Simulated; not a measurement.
Si, cell Si64, held well above this temperature first [in the run: it was liquid; mean temperature 2360 K (target 2360 K); density 2.36 g/cm³; one k-point, which a denser mesh shifts by 0.1 GPa in pressure and 0.09 eV/Å in forces]. 

### Question
Sketch as numbers the mass-weighted velocity spectrum (vibrational or phonon density of states, unit area over THz) that PBE gives.

### Answer

| f (THz) | total |
|---|---|
| 0.4 | 0.22 |
| 1.3 | 0.14 |
| 2.3 | 0.10 |
| 3.2 | 0.085 |
| 4.2 | 0.077 |
| 5.1 | 0.074 |
| 6.1 | 0.065 |
| 7.0 | 0.063 |
| 8.0 | 0.055 |
| 9.0 | 0.049 |
| 9.9 | 0.037 |
| 10.9 | 0.027 |
| 11.8 | 0.021 |
| 12.8 | 0.015 |
| 13.7 | 0.012 |
| 14.7 | 0.009 |
| 15.7 | 0.007 |
| 16.6 | 0.005 |
| 17.6 | 0.004 |
| 18.5 | 0.003 |
| 19.5 | 0.002 |
| 20.4 | 0.002 |
| 21.4 | 0.001 |
| 22.3 | 0.001 |
| 23.3 | 0.001 |
Each row is the mean over a bin 1.0 THz wide; the run resolves 0.5 THz.
